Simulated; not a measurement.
Consider interstitial Cu in Ti2AlC (P6_3/mmc), neutral cell. The step: a concerted move, in which Cu travels most; the atom moves 3.07 Å along (0.00, -1.00, 0.00) of the unit cell; the moving atom starts with neighbours 3 Al at 2.23; 6 Ti at 2.87 Å and ends with 3 Al at 2.23; 6 Ti at 2.87 Å. A PBE band (plane-wave PAW, a 2×2×1 k-point mesh through Γ, 72 host sites, 37 SCF runs with any check of the saddle's order, static, no finite-size correction) gives a forward barrier of 0.57 eV. The saddle point's order was not checked, and it lies on a symmetry element of the cell, where a band can be held. Sites that were not tried may lie lower.

Single points at the band's start and saddle point can refine it. Rough cost of one point, in units of the band's mean SCF on the same machine:

```json
[
 {"Level": "PBE, a 3×3×2 k-point mesh shifted by half a step along c", "Cost of one point": "about 4"},
 {"Level": "r2SCAN at 500 eV, a 2×2×1 k-point mesh through Γ", "Cost of one point": "about 3"}
]
```

Which of these move the barrier by more than 0.1 eV, and how far does each move it?

Not one does. PBE, a 3×3×2 k-point mesh shifted by half a step along c: -0.03 eV; r2SCAN at 500 eV, a 2×2×1 k-point mesh through Γ: +0.05 eV. Each functional is compared with PBE at the same k-points.

The program is a quantum-chemistry and plane-wave code.
